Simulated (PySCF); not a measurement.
Gas-phase reaction: SnH2F2 + 2 H → SnH3F + HF

Energies from PySCF (xtb for GFN2), thermal terms from the rigid-rotor harmonic-oscillator model, ideal gas at 1 bar. † marks an energy on the PBE0/def2-TZVP geometry and frequencies; other levels use their own. MP2 and CCSD(T) freeze the core. Open shells (unrestricted): H (multiplicity 2); the rest are closed-shell singlets. GFN2 has no spin-polarisation term. Sn: scalar-relativistic def2 core potential, no spin-orbit coupling. SnH2F2, SnH3F: computed as isolated molecules; such fragments, hydroxides, amides, oligomers or adducts are transient or little studied in the gas. MP2 isn't extrapolated to the basis-set limit. CCSD(T) isn't extrapolated to the basis-set limit.

```json
[
 {"level": "BLYP/def2-TZVP†", "ΔH°(298 K), kJ": "-370"},
 {"level": "CCSD(T)/def2-TZVPP†", "ΔH°(298 K), kJ": "(withheld)"},
 {"level": "GFN2-xTB", "ΔH°(298 K), kJ": "(withheld)"},
 {"level": "M06-2X/def2-TZVP†", "ΔH°(298 K), kJ": "-360"},
 {"level": "MP2/def2-TZVPP†", "ΔH°(298 K), kJ": "-364"},
 {"level": "PBE/def2-TZVP†", "ΔH°(298 K), kJ": "(withheld)"},
 {"level": "PBE0/def2-SVP†", "ΔH°(298 K), kJ": "-365"},
 {"level": "PBE0/def2-TZVP", "ΔH°(298 K), kJ": "-367"},
 {"level": "r2SCAN/def2-TZVP†", "ΔH°(298 K), kJ": "(withheld)"},
 {"level": "ωB97X-V/def2-TZVP†", "ΔH°(298 K), kJ": "-369"}
]
```

Task: Complete the blanks.

Result: 
- CCSD(T)/def2-TZVPP†, ΔH°(298 K), kJ: -389
- GFN2-xTB, ΔH°(298 K), kJ: -449
- PBE/def2-TZVP†, ΔH°(298 K), kJ: -359
- r2SCAN/def2-TZVP†, ΔH°(298 K), kJ: -364
